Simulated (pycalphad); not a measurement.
All values are pycalphad results on the COST 507 light-alloy database (1999) (1 atm), not direct measurements. The database dates from 1999; later assessments differ in places, in temperatures and in the compounds included. Kinetics are ignored, which matters at the lower temperatures.

Problem. How does the equilibrium phase assembly of Al-44.95W (wt.%) change on cooling from 1850 K to 500 K?

Solution. 
```tsv
T (K)	phases above	phases below
1593.2	liquid	AL4W + liquid
1150 ± 1	AL4W + liquid	AL5W + liquid
969.4	AL5W + liquid	AL12W + AL5W
```
Changes were sought between steps of 75 K, so a narrower field can be missed.

Database names, with the compositions (at.%) that they take in these runs: AL4W: Al 80 W 20; AL5W: Al 83 W 17; AL12W: Al 92 W 8.
